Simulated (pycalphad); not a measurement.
Source of the numbers: pycalphad with the COST 507 light-alloy database (1999); pressure 1 atm. The database dates from 1999; later assessments differ in places, in temperatures and in the compounds included. Diffusion is slow at the low end, where real alloys seldom reach equilibrium.

# Zr-0.151V (wt.%): equilibrium cooling sequence

```csv
T (°C),phases above,phases below
1851.6,liquid,bcc + liquid
1845.7,bcc + liquid,bcc
863.1,bcc,bcc + hcp
861.3,bcc + hcp,hcp
373.3,hcp,hcp + V2ZR
```

Changes were sought between steps of 75 K, so a narrower field can be missed.

Database names, with the compositions (at.%) that they take in these runs: V2ZR: V 67 Zr 33.
